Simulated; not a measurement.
## Decaying states in the gap of ZnBPSe

Wanted: the relaxed cell of ZnBPSe, its band edges and its decay constants. It is built by putting B for Ga, Se for S in the ZnGaPS structure of space group R3m, with the volume rescaled by atomic radii. The parent structure comes from the Materials Project.

Calculated with an electronic-structure code; PBEsol DFT, plane waves, PAW files, in the first sound run; inputs show where later runs differ.

This is a report of a sequence of runs, with most program output left out.

The structure was built from a prototype and need not be the compound's stable phase.

### Step 1. Set-up

Symmetry: R3m, No. 160, trigonal system. The conventional cell has a = 3.768 Å, b = 3.768 Å, c = 18.472 Å, α = 90.00°, β = 90.00°, γ = 120.00°. Nearest to Zn lie 1 P at 2.30 Å and 3 Se at 2.33 Å. B has 3 P at 2.29 Å and 1 Se at 2.31 Å nearest. P has 3 B at 2.29 Å and 1 Zn at 2.30 Å nearest. Nearest to Se lie 1 B at 2.31 Å and 3 Zn at 2.33 Å. It derives from ZnGaPS. B for Ga, Se for S in the ZnGaPS structure of space group R3m. Farther neighbours and most contacts between anions are not listed.

### Step 2. Cell and atoms at rest

The substituted atoms don't fit the parent's cell, so cell and atoms relax together. A small smearing keeps the run stable in case the gap closes on the way.

Contents of input.yaml:

```yaml
crystal:
  lattice:
    - [1.8838365966, 1.0876335662, 6.1572542794]
    - [-1.8838365966, 1.0876335662, 6.1572542794]
    - [0.0, -2.1752671323, 6.1572542794]
  atoms:
    - { symbol: Zn, position: [0.001501, 0.001501, 0.001501] }
    - { symbol: B, position: [0.498869, 0.498869, 0.498869] }
    - { symbol: P, position: [0.125933, 0.125933, 0.125933] }
    - { symbol: Se, position: [0.623697, 0.623697, 0.623697] }
kpoints:
  mp_grid: { grid: [6, 6, 6] }
scf:
  occupations: { method: gaussian, width: 0.03 }
hamiltonian:
  xc: pbesol
output:
  forces: true
  stress: true
relax:
  f_tol: 0.02
  max_steps: 60
  cell: {}
```

Started as:

```bash
$ dft run input.yaml --threads 2 --pin off --max-ram 4096MiB --backend cpu --events-out ev --progress --plain --runs-dir out
```

Elapsed: 18 s, on 2 threads of Arm Neoverse V2, shared host; peak memory 0.42 GiB.

The steps of the relaxation:

| step | energy less that of the first step (eV) | largest force component (eV/Å) | pressure (GPa) | volume (Å³) |
| --- | --- | --- | --- | --- |
| 1 | 0.0000 | 2.3515 | -8.40 | 75.69 |
| 2 | -0.6655 | 1.2035 | -2.66 | 67.69 |
| 3 | -0.8807 | 0.4358 | 0.13 | 64.91 |
| 4 | -0.8872 | 0.1489 | -0.35 | 65.36 |
| 5 | -0.8886 | 0.0268 | -0.02 | 65.14 |
| 6 | -0.8887 | 0.0010 | 0.01 | 65.12 |
| 7* | -0.8858 | 0.0016 | -0.03 | 65.12 |

Relaxation steps marked * repeat the geometry before them on a plane-wave basis chosen anew for their cell, so energy and pressure can jump there.

The run keeps the 6 symmetry operations that it works with, so distortions that break them were not tested.

| conventional cell, symmetrised | before | after | change |
| --- | --- | --- | --- |
| a (Å) | 3.768 | 3.494 | -7.3 % |
| b (Å) | 3.768 | 3.494 | -7.3 % |
| c (Å) | 18.472 | 18.481 | +0.1 % |
| volume (Å³/atom) | 18.92 | 16.28 | -14.0 % |

The atoms that moved most (Å, as changes of fractional coordinates times the final cell):

| atom | dx | dy | dz | length |
| --- | --- | --- | --- | --- |
| Se4 | 0.000 | 0.000 | -0.252 | 0.252 |
| Zn1 | 0.000 | 0.000 | 0.139 | 0.139 |
| P3 | 0.000 | 0.000 | 0.129 | 0.129 |
| B2 | 0.000 | 0.000 | -0.016 | 0.016 |

Final coordinates:

```cif
data_structure
_symmetry_space_group_name_H-M 'P 1'
_symmetry_Int_Tables_number 1
_cell_length_a 6.4823
_cell_length_b 6.4823
_cell_length_c 6.4823
_cell_angle_alpha 31.267
_cell_angle_beta 31.267
_cell_angle_gamma 31.267
_cell_volume 65.12
loop_
_atom_site_label
_atom_site_type_symbol
_atom_site_fract_x
_atom_site_fract_y
_atom_site_fract_z
_atom_site_occupancy
Zn1 Zn 0.00902 0.00902 0.00902 1
B2 B 0.49801 0.49801 0.49801 1
P3 P 0.13291 0.13291 0.13291 1
Se4 Se 0.61005 0.61005 0.61005 1
```

This step gave:

```yaml
free_energy: -9598.4719 eV
fermi_energy: 9.603 eV
pressure: -0.02636 GPa
```

The largest force component on a free atom ends at 0.0016 eV/Å.

### Step 3. Band edges

The energy window and the wavevectors of the next steps follow from the band edges, so these are searched first, off the mesh as well.

Contents of input.yaml:

```yaml
crystal:
  lattice:
    - [1.7468877635, 1.0085661205, 6.1604943208]
    - [-1.7468877635, 1.0085661205, 6.1604943208]
    - [0.0, -2.017132241, 6.1604943208]
  atoms:
    - { symbol: Zn, position: [0.0090239021, 0.0090239021, 0.0090239021] }
    - { symbol: B, position: [0.4980107791, 0.4980107791, 0.4980107791] }
    - { symbol: P, position: [0.1329123954, 0.1329123954, 0.1329123954] }
    - { symbol: Se, position: [0.6100529234, 0.6100529234, 0.6100529234] }
kpoints:
  mp_grid: { grid: [8, 8, 8] }
  band_path: { path: [VBM, CBM], npoints: 30 }
scf:
  occupations: { method: fixed }
hamiltonian:
  xc: pbesol
output:
  eigenvalues: true
  write_potential: true
  write_density: true
  volumetric_format: npy
```

The job ended after 13 s (2 threads; peak memory 0.4 GiB; 24 s of CPU time).

This step gave:

- free energy: -9598.4847 eV
- Fermi energy: 9.280 eV
- gap on the k-mesh: 0.6421 eV
- gap on path: 0.6234 eV, by band count; negative where bands overlap
- direct gap on path: 1.396 eV
- edge places on path: 0, 1.183 1/A along the path

The electronic bands at the labelled points (eV, zero at the Fermi level (highest filled level under fixed occupations); v1 is the highest filled band, c1 the lowest empty one):

| point | v4 | v3 | v2 | v1 | c1 | c2 | c3 | c4 |
| --- | --- | --- | --- | --- | --- | --- | --- | --- |
| VBM | -2.39 | -1.18 | 0.00 | 0.00 | 1.40 | 1.85 | 2.84 | 2.84 |
| halfway | -4.07 | -3.51 | -1.65 | -0.94 | 1.45 | 2.12 | 4.51 | 4.57 |
| CBM | -4.26 | -4.06 | -2.31 | -1.36 | 0.62 | 1.22 | 2.42 | 4.63 |

The searched edges give 0.623 eV, against 0.642 eV on the mesh.

### Step 4. Complex bands

This step: PBEsol DFT, plane waves, PAW files; complex bands by layer matching along the plane's normal.

The same crystal is laid in a cell whose first two vectors span the (101) plane (indices of the standard conventional cell, whose axes can be ordered otherwise than in the bulk input). At fixed energy and wavevector in the plane the solver finds all kz, real and complex. A few wavevectors are listed, (0, 0), (-0.4479, 0) and (0.1068, -0.4453) in units of the plane's reciprocal vectors; the slowest state needn't be among them.

Contents of input.yaml:

```yaml
crystal:
  lattice:
    - [6.482323099, 0.0, 0.0]
    - [0.941519518, 3.364522021, 0.0]
    - [0.941519518, 1.550524764, 2.985947318]
  atoms:
    - { symbol: Zn, position: [0.0270717063, 0.9909760979, 0.9909760979] }
    - { symbol: B, position: [0.4940323373, 0.5019892209, 0.5019892209] }
    - { symbol: P, position: [0.3987371862, 0.8670876046, 0.8670876046] }
    - { symbol: Se, position: [0.8301587702, 0.3899470766, 0.3899470766] }
kpoints:
  mp_grid: { grid: [8, 8, 8] }
scf:
  occupations: { method: fixed }
hamiltonian:
  xc: pbesol
output:
  eigenvalues: true
  transmission:
    leads: [[0, 0]]
    kpoints: [[0.0, 0.0], [-0.4479, 0.0], [0.1068, -0.4453]]
    e_range: [-1.0, 1.62]
    de: 0.07
```

Wall time 20 s (2 threads); peak memory 0.56 GiB; 39 s of CPU time.

Numbers from this step:

| Quantity | Value |
| --- | --- |
| level to which the leads are filled | 0.3211 eV from the Fermi level |
| decay constant at the filling level, zone centre | 0.1041 Å⁻¹ |
| decay constant at the filling level, slowest listed point | 0.1041 Å⁻¹ |

K parallel (0, 0); values up to 1.5 1/Å, a degenerate pair printed once or twice; energies at which all values exceed this have no row. Im kz of the slowest decaying states against energy, zero at the highest filled level on the SCF mesh:

| energy (eV) | decay 1 (Å⁻¹) | decay 2 (Å⁻¹) | decay 3 (Å⁻¹) | decay 4 (Å⁻¹) |
| --- | --- | --- | --- | --- |
| -1.00 | 0.179 | 0.398 | 0.813 | 0.845 |
| -0.93 | 0.204 | 0.402 | 0.802 | 0.831 |
| -0.79 | 0.245 | 0.410 | 0.779 | 0.802 |
| -0.72 | 0.262 | 0.413 | 0.767 | 0.788 |
| -0.58 | 0.293 | 0.419 | 0.743 | 0.759 |
| -0.51 | 0.306 | 0.421 | 0.730 | 0.745 |
| -0.37 | 0.262 | 0.395 | 0.426 | 0.704 |
| -0.30 | 0.255 | 0.419 | 0.427 | 0.691 |
| -0.16 | 0.245 | 0.430 | 0.455 | 0.663 |
| -0.09 | 0.242 | 0.431 | 0.468 | 0.648 |
| -0.02 | 0.238 | 0.433 | 0.478 | 0.633 |
| 0.05 | 0.0432 | 0.0866 | 0.235 | 0.433 |
| 0.12 | 0.0658 | 0.132 | 0.231 | 0.434 |
| 0.26 | 0.0939 | 0.188 | 0.224 | 0.436 |
| 0.33 | 0.104 | 0.208 | 0.221 | 0.436 |
| 0.47 | 0.120 | 0.212 | 0.239 | 0.438 |
| 0.54 | 0.126 | 0.208 | 0.251 | 0.438 |
| 0.68 | 0.137 | 0.197 | 0.271 | 0.435 |
| 0.75 | 0.141 | 0.190 | 0.278 | 0.406 |
| 0.89 | 0.146 | 0.175 | 0.289 | 0.338 |
| 0.96 | 0.149 | 0.165 | 0.293 | 0.295 |
| 1.10 | 0.146 | 0.168 | 0.298 | 0.422 |
| 1.17 | 0.133 | 0.144 | 0.298 | 0.411 |
| 1.31 | 0.0859 | 0.141 | 0.297 | 0.387 |
| 1.38 | 0.0377 | 0.137 | 0.296 | 0.375 |
| 1.52 | 0.124 | 0.290 | 0.350 | 0.458 |
| 1.59 | 0.114 | 0.286 | 0.339 | 0.460 |

K parallel (0, 0). Re kz of states that move upwards against energy, zero at the highest filled level on the SCF mesh:

| energy (eV) | channel 1 (Å⁻¹) | channel 2 (Å⁻¹) |
| --- | --- | --- |
| -1.00 | -0.489 | -0.250 |
| -0.86 | -0.438 | -0.220 |
| -0.72 | -0.388 | -0.193 |
| -0.65 | -0.363 | -0.180 |
| -0.51 | -0.312 | -0.154 |
| -0.37 | -0.258 | -0.127 |
| -0.23 | -0.197 | -0.0977 |
| -0.16 | -0.162 | -0.0803 |
| -0.02 | -0.0551 | -0.0274 |
| 0.12 | - | - |
| 0.26 | - | - |
| 0.33 | - | - |
| 0.47 | - | - |
| 0.61 | - | - |
| 0.75 | - | - |
| 0.82 | - | - |
| 0.96 | - | - |
| 1.10 | - | - |
| 1.24 | -0.856 | - |
| 1.31 | -0.777 | - |
| 1.45 | -0.656 | 0.0736 |
| 1.59 | -0.554 | 0.151 |

K parallel (-0.4479, 0); values up to 1.5 1/Å, a degenerate pair printed once or twice; energies at which all values exceed this have no row. The Im kz of the slowest decaying states by energy, zero at the highest filled level on the SCF mesh:

| energy (eV) | decay 1 (Å⁻¹) | decay 2 (Å⁻¹) | decay 3 (Å⁻¹) | decay 4 (Å⁻¹) |
| --- | --- | --- | --- | --- |
| -1.00 | 0.195 | 0.311 | 0.319 | 0.407 |
| -0.86 | 0.200 | 0.313 | 0.328 | 0.394 |
| -0.72 | 0.203 | 0.311 | 0.334 | 0.381 |
| -0.58 | 0.205 | 0.303 | 0.337 | 0.367 |
| -0.51 | 0.206 | 0.297 | 0.338 | 0.359 |
| -0.37 | 0.207 | 0.277 | 0.336 | 0.343 |
| -0.23 | 0.0693 | 0.168 | 0.207 | 0.288 |
| -0.09 | 0.107 | 0.205 | 0.245 | 0.303 |
| -0.02 | 0.121 | 0.204 | 0.269 | 0.292 |
| 0.05 | 0.133 | 0.202 | 0.279 | 0.287 |
| 0.19 | 0.154 | 0.198 | 0.248 | 0.298 |
| 0.26 | 0.163 | 0.195 | 0.231 | 0.287 |
| 0.40 | 0.177 | 0.186 | 0.190 | 0.262 |
| 0.54 | 0.118 | 0.183 | 0.190 | 0.225 |
| 0.68 | 0.171 | 0.185 | 0.190 | 0.374 |
| 0.82 | 0.111 | 0.173 | 0.201 | 0.369 |
| 0.96 | 0.0770 | 0.159 | 0.210 | 0.346 |
| 1.10 | 0.143 | 0.217 | 0.325 | 0.395 |
| 1.17 | 0.134 | 0.220 | 0.314 | 0.396 |
| 1.31 | 0.110 | 0.225 | 0.292 | 0.399 |
| 1.45 | 0.0757 | 0.229 | 0.269 | 0.399 |
| 1.59 | 0.231 | 0.244 | 0.398 | 0.425 |

K parallel (-0.4479, 0). Re kz of states that move upwards against energy, zero at the highest filled level on the SCF mesh:

| energy (eV) | channel 1 (Å⁻¹) | channel 2 (Å⁻¹) | channel 3 (Å⁻¹) |
| --- | --- | --- | --- |
| -1.00 | -0.585 | -0.124 | - |
| -0.93 | -0.542 | -0.112 | - |
| -0.79 | -0.461 | -0.0854 | - |
| -0.72 | -0.421 | -0.0711 | - |
| -0.65 | -0.380 | -0.0560 | - |
| -0.58 | -0.338 | -0.0395 | - |
| -0.44 | -0.240 | 8.3e-4 | - |
| -0.37 | -0.174 | 0.0305 | - |
| -0.30 | - | - | - |
| -0.23 | - | - | - |
| -0.09 | - | - | - |
| -0.02 | - | - | - |
| 0.05 | - | - | - |
| 0.19 | - | - | - |
| 0.26 | - | - | - |
| 0.33 | - | - | - |
| 0.40 | - | - | - |
| 0.54 | - | - | - |
| 0.61 | - | - | - |
| 0.68 | -0.984 | - | - |
| 0.82 | -0.794 | - | - |
| 0.89 | -0.728 | - | - |
| 0.96 | -0.681 | - | - |
| 1.03 | -0.641 | - | - |
| 1.17 | -0.854 | -0.574 | - |
| 1.24 | -0.828 | -0.545 | - |
| 1.31 | -0.806 | -0.516 | - |
| 1.38 | -0.785 | -0.489 | - |
| 1.52 | -0.746 | -0.438 | - |
| 1.59 | -0.728 | -0.412 | 0.115 |

K parallel (0.1068, -0.4453); values up to 1.5 1/Å, a degenerate pair printed once or twice; energies at which all values exceed this have no row. The Im kz of the slowest decaying states by energy, zero at the highest filled level on the SCF mesh:

| energy (eV) | decay 1 (Å⁻¹) | decay 2 (Å⁻¹) | decay 3 (Å⁻¹) | decay 4 (Å⁻¹) |
| --- | --- | --- | --- | --- |
| -1.00 | 0.142 | 0.233 | 0.276 | 0.281 |
| -0.79 | 0.170 | 0.249 | 0.268 | 0.277 |
| -0.65 | 0.184 | 0.255 | 0.263 | 0.275 |
| -0.44 | 0.198 | 0.253 | 0.253 | 0.280 |
| -0.23 | 0.203 | 0.242 | 0.245 | 0.288 |
| -0.09 | 0.199 | 0.234 | 0.242 | 0.292 |
| -0.02 | 0.195 | 0.229 | 0.241 | 0.294 |
| 0.12 | 0.183 | 0.218 | 0.240 | 0.297 |
| 0.26 | 0.164 | 0.206 | 0.236 | 0.284 |
| 0.47 | 0.116 | 0.184 | 0.208 | 0.272 |
| 0.68 | 0.156 | 0.171 | 0.265 | 0.303 |
| 0.82 | 0.133 | 0.146 | 0.260 | 0.303 |
| 1.03 | 0.0817 | 0.0991 | 0.253 | 0.301 |
| 1.24 | 0.245 | 0.299 | 0.388 | 0.482 |
| 1.38 | 0.238 | 0.296 | 0.360 | 0.472 |
| 1.59 | 0.224 | 0.291 | 0.307 | 0.455 |

At the listed wavevectors the last open channel is at -0.02 eV and the next at +0.68 eV on the grid. At +0.33 eV, the grid energy nearest the filling level (the middle of the gap on the SCF mesh), the slowest state at the listed wavevectors decays with κ = 0.104 Å⁻¹, its amplitude falling by e over 9.6 Å. Through 1 nm of this crystal that state's transmission falls by exp(−2 × 0.104 Å⁻¹ × 10 Å) = 0.12.

### Step 5. Band edges at another level

This step: PBEsol DFT, plane waves, JTH PAW files.

The edges again with JTH files, at the same atoms.

Contents of input.yaml:

```yaml
crystal:
  lattice:
    - [1.7468877635, 1.0085661205, 6.1604943208]
    - [-1.7468877635, 1.0085661205, 6.1604943208]
    - [0.0, -2.017132241, 6.1604943208]
  atoms:
    - { symbol: Zn, position: [0.0090239021, 0.0090239021, 0.0090239021] }
    - { symbol: B, position: [0.4980107791, 0.4980107791, 0.4980107791] }
    - { symbol: P, position: [0.1329123954, 0.1329123954, 0.1329123954] }
    - { symbol: Se, position: [0.6100529234, 0.6100529234, 0.6100529234] }
kpoints:
  mp_grid: { grid: [8, 8, 8] }
  band_path: { path: [VBM, CBM], npoints: 30 }
scf:
  occupations: { method: fixed }
hamiltonian:
  xc: pbesol
  pseudopotentials: { kind: paw, source: jth }
output:
  eigenvalues: true
```

The job ended after 0.03 s (2 threads; peak memory 0.037 GiB).

The run ended with an error.

The program's message: “Error: inconsistent input (hamiltonian.pseudopotentials.source, hamiltonian.xc, hamiltonian.pseudopotentials.xc_functional): this build's library has no table of `source: jth` for `kind: paw` and the …”

### Step 6. The same cell, other settings

This step: PBEsol DFT, plane waves, PAW files; complex bands by layer matching along the plane's normal; changed: basis.ecutwfc = "50 eV", scf.max_iter = 100.

This run repeats an earlier one, its twin (the complex run, plane (101)), with two settings changed (scf.max_iter, basis.ecutwfc; files written aside). The setting was drawn as a possible misstep, on purpose. Where the input is shown as a difference, that is against the step before, not the twin.

Contents of input.yaml:

```yaml
crystal:
  lattice:
    - [6.482323099, 0.0, 0.0]
    - [0.941519518, 3.364522021, 0.0]
    - [0.941519518, 1.550524764, 2.985947318]
  atoms:
    - { symbol: Zn, position: [0.0270717063, 0.9909760979, 0.9909760979] }
    - { symbol: B, position: [0.4940323373, 0.5019892209, 0.5019892209] }
    - { symbol: P, position: [0.3987371862, 0.8670876046, 0.8670876046] }
    - { symbol: Se, position: [0.8301587702, 0.3899470766, 0.3899470766] }
kpoints:
  mp_grid: { grid: [8, 8, 8] }
scf:
  occupations: { method: fixed }
  max_iter: 100
hamiltonian:
  xc: pbesol
output:
  eigenvalues: true
  transmission:
    leads: [[0, 0]]
    kpoints: [[0.0, 0.0], [-0.4479, 0.0], [0.1068, -0.4453]]
    e_range: [-1.0, 1.62]
    de: 0.07
basis:
  ecutwfc: "50 eV"
```

Elapsed: 1.3 s, on 2 threads; peak memory 0.26 GiB.

Residual by cycle:

cycle, log10 residual and a bar from the least value:
```
        1        3.2 ##############################
        2        2.9 #############################
        3        2.8 #############################
        4        1.6 ##########################
        5        0.6 #######################
        6        0.0 #####################
        8       -1.1 ###################
        9       -2.8 ##############
       10       -3.3 #############
       11       -6.3 #####
       12       -6.9 ###
       13       -8.1
```

After 13 cycles the residual stands at 8.1e-9.

The program's message: “Error: refused after 13 iterations: one_centre_occupation = 3.96e0 (threshold 2.00e0); read on the Zn atom at site 0 (counted from 0), in its partial waves of l = 0. The loop had accepted its state. T …”

The fault put into the input: a cutoff far too low (basis.ecutwfc = "50 eV").

### Step 7. Results

| Item | Value |
| --- | --- |
| band gap | 0.623 eV |
| least decay constant at mid-gap, normal to (101) | 0.104 Å⁻¹ |

What this shows: With PBEsol, the slowest decay at the wavevectors tried is κ = 0.104 Å⁻¹, normal to (101). Through such a film the transmission near mid-gap falls as exp(−2κd), a factor of ten every 11 Å. A free electron under a barrier of half the gap would need a mass of 0.13 mₑ to decay at this rate. The compound is made up by substitution; its stability against other phases and against distortions of the cell's symmetry was not tested. A semilocal functional narrows gaps, so real decay constants are likely larger.

[Logs are printed without paths, hosts, clocks, repeated set-up lines and the standing remarks that a program may print on its own settings, such as how far it seeks lower states.]

[Hosts, paths, dates, database ids (printed as entryN), source tags and the programs' standing remarks are cut or masked in the printed files.]

[New means built here by substitution; the compound itself may be known and measured.]
